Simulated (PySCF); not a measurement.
C2H3ClO2Si. Atoms are numbered in the order given.

```xyz
9

Cl     2.0250    -0.4504     0.0000
Si     0.2908     0.6566     0.0000
O     -0.7485     0.2051     1.2483
C     -1.8360    -0.4311     0.6708
C     -1.8360    -0.4311    -0.6708
O     -0.7485     0.2051    -1.2483
H      0.6490     2.0822     0.0000
H     -2.5690    -0.8636     1.3494
H     -2.5690    -0.8636    -1.3494
```
Charge 0, spin multiplicity 1.

Coordinates come from a B3LYP-D3(BJ)/def2-SVP optimisation. The structure was generated by enumeration, and PubChem lists no compound with its InChIKey, so it may never have been made.

All values below come from PBE/def2-TZVP (PySCF).

Symmetry labels are those of the subgroup Cs that the program uses (full group Cs).

List the valence orbital energies around the gap with their symmetry. (An estimate is asked for; the answer gives what the named calculation found.)


```csv
orbital,symmetry,energy (eV)
HOMO−7,A",-10.88
HOMO−6,A',-9.40
HOMO−5,A",-9.11
HOMO−4,A',-8.90
HOMO−3,A",-8.61
HOMO−2,A",-8.26
HOMO−1,A',-8.12
HOMO,A',-5.38
LUMO,A",-0.79
LUMO+1,A",-0.43
LUMO+2,A',-0.37
LUMO+3,A',0.37
```
